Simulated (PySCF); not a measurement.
Gas-phase reaction: HPO₂ + PH₃ = 2 P + 2 H₂O

Energies from PySCF (xtb for GFN2), thermal terms from the rigid-rotor harmonic-oscillator model, ideal gas at 1 bar. † marks an energy on the PBE0/def2-TZVP geometry and frequencies; other levels use their own. 6-31G* has spherical d functions here. Open shells (unrestricted): P (multiplicity 4); the rest are closed-shell singlets. GFN2 has no spin-polarisation term. B3LYP is the form with VWN-RPA correlation. HPO₂: computed as isolated molecules; such fragments, hydroxides, amides, oligomers or adducts are transient or little studied in the gas.

GFN2-xTB gives ΔH°(298 K) = 938 kJ.

**Question.** What do ωB97M-V/def2-TZVP†, PBE/def2-TZVP†, B3LYP/6-31G* give?

**Answer.** ωB97M-V/def2-TZVP†: 665 kJ; PBE/def2-TZVP†: 658 kJ; B3LYP/6-31G*: 616 kJ. For scale, ΔH°(298 K) is 938 kJ at this level, 665 kJ at ωB97M-V/def2-TZVP†, and runs from 266 to 938 kJ over the 20 levels computed († marks an energy on the PBE0/def2-TZVP geometry).
